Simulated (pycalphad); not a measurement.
CALPHAD calculation (pycalphad, COST 507 light-alloy database (1999)), 1 atm. These are 1990s assessments: newer ones move some temperatures and phases. Diffusion is slow at the low end, where real alloys seldom reach equilibrium.

**Zr-65.75Sn (wt.%): equilibrium cooling sequence**

| T (K) | phases above | phases below |
|---|---|---|
| 1905.3 | liquid | liquid + SN3ZR5 |
| 1433.3 | liquid + SN3ZR5 | SN2ZR + SN3ZR5 |

Changes were sought between steps of 25 K, so a narrower field can be missed.

Database names, with the compositions (at.%) that they take in these runs: SN3ZR5: Zr 62 Sn 38; SN2ZR: Sn 67 Zr 33.
